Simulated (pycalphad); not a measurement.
Computed with pycalphad from the COST 507 light-alloy database (1999), at 1 atm. No gas phase is included, though pure Zn would boil below 1300 K. These are 1990s assessments: newer ones move some temperatures and phases. Amounts are mole fractions of atoms.

Question: Give the equilibrium state of Cr-16.7Zn (at.%) at 1300 K.

Answer: bcc, fraction 0.816, with <0.01 Zn at.%; liquid, fraction 0.184, with 90.7 Zn at.%.

Question: Give the equilibrium state of Cr-16.7Zn (at.%) at 750 K.

Answer: bcc, fraction 0.820, with 0.01 Zn at.%; CRZN13, fraction 0.180, with 92.9 Zn at.%.

Database names, with the compositions (at.%) that they take in these runs: CRZN13: Zn 93 Cr 7.
